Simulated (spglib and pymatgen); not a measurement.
Space group Pnma (No. 62); a = 6.005 Å, b = 4.006 Å, c = 6.502 Å, α = 90.00°, β = 90.00°, γ = 90.00°

```json
[
 {"atom": "Sn", "site": "4c", "symmetry": ".m.", "x": "0.1928", "y": "0.2500", "z": "0.4067"},
 {"atom": "Pd", "site": "4c", "symmetry": ".m.", "x": "0.0088", "y": "0.2500", "z": "0.8062"}
]
```

**Question.** Generate every atomic position in the conventional cell.

**Answer.** 8 atoms, in fractional coordinates:

| atom | x | y | z |
|---|---|---|---|
| Sn | 0.1928 | 0.2500 | 0.4067 |
| Sn | 0.3072 | 0.7500 | 0.9067 |
| Sn | 0.6928 | 0.2500 | 0.0933 |
| Sn | 0.8072 | 0.7500 | 0.5933 |
| Pd | 0.0088 | 0.2500 | 0.8062 |
| Pd | 0.4912 | 0.7500 | 0.3062 |
| Pd | 0.5088 | 0.2500 | 0.6938 |
| Pd | 0.9912 | 0.7500 | 0.1938 |

The structure is the DFT-relaxed one (GGA, GGA+U or r2SCAN) of Materials Project entry mp-2369. Analysis: spglib and pymatgen, 0.01 Å.
